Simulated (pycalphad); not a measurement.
Computed with pycalphad from the COST 507 light-alloy database (1999), at 1 atm. No gas phase is included, though pure Al would boil below 2677 °C. The data set is of 1999 and partly superseded. Amounts are mole fractions of atoms.

Question: Give the equilibrium state of Ta-10Al (at.%) at 1177 °C.

Answer: bcc, fraction 0.729, with 3.7 Al at.%; SIGMA, fraction 0.271, with 26.9 Al at.%.

Question: Give the equilibrium state of Ta-10Al (at.%) at 2677 °C.

Answer: 
```
T = 2950.00 K, P = 101325 Pa, N = 1 mol of atoms
G = -240177 J/mol, H = 88908 J/mol, S = 111.55 J/(mol K)  (SER reference)
chemical potentials (J/mol): Ta -235348, Al -283638
phase             fraction      x(Ta)      x(Al)
LIQUID              0.5136     0.8274     0.1726
BCC_A2              0.4864     0.9767     0.0233
```

Database names, with the compositions (at.%) that they take in these runs: SIGMA: Ta 72 Al 27. BCC_A2 is bcc.
